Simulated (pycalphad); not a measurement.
Source of the numbers: pycalphad with the COST 507 light-alloy database (1999); pressure 1 atm. The data set is of 1999 and partly superseded. Amounts are mole fractions of atoms. Kinetics are ignored, which matters at the lower temperatures.

Task: Give the equilibrium state of Al-14.19Zn (at.%) at 420 K.

Result: fcc, fraction 0.887, with 3.3 Zn at.%; hcp (Zn), fraction 0.113, with 99.72 Zn at.%.

Task: Give the equilibrium state of Al-14.19Zn (at.%) at 860 K.

Result: fcc, fraction 0.573, with 8.6 Zn at.%; liquid, fraction 0.427, with 21.7 Zn at.%.
